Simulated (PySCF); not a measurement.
Computed with PBE-D3(BJ)/def2-TZVP // B3LYP-D3(BJ)/def2-TZVP (PySCF). Gas-phase values, no solvent. One relaxed conformer stands for a flexible species; it need not be the lowest. Excitations are Tamm–Dancoff values on a coarser integration grid. The basis has no diffuse functions, so Rydberg states are missing or too high.

Reference species (SMILES): `O=CC=O` (O–C–C–O torsion 180°) (neutral, multiplicity 1).

```
Quantity                 Result
----------------------  -------
S1 oscillator strength    0.000
T1 excitation (TDA)     1.63 eV
HOMO–LUMO gap           1.97 eV
```

Changed species: `O=C=CO`.

Question: Predict the effect on the S1 oscillator strength, T1 excitation (TDA) and HOMO–LUMO gap.

Answer: the S1 oscillator strength stays essentially unchanged; the T1 excitation (TDA) rises by 0.83 eV, to 2.46 eV; the HOMO–LUMO gap goes up by 0.80 eV, to 2.77 eV.
